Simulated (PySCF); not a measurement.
C2H2, SMILES C=[C] (connectivity only; charge and spin as stated), neutral, multiplicity 1. Geometry optimised at PBE0-D3(BJ)/def2-TZVPD. The isomer is the one that the SMILES or the coordinates give; other isomers of the formula were not compared.

PySCF 2.14.0 with TDA-PBE/def2-TZVPD puts the lowest singlet excitations at 3.59, 3.98, 6.94, 7.04, 7.45, 7.73 eV and the lowest triplet (TDA) at 1.90 eV.

Question: What are the lowest singlet roots from EOM-CCSD/aug-cc-pVDZ in PySCF 2.14.0? (Estimate from the structure and the level; the computed values follow.)

Answer: 3.58, 4.08, 7.26, 8.00, 8.06, 8.25 eV; triplets 1.98, 3.12, 5.39 eV. S1 differs by -0.01 eV (second minus first; roots are paired by order, and the bases may differ).
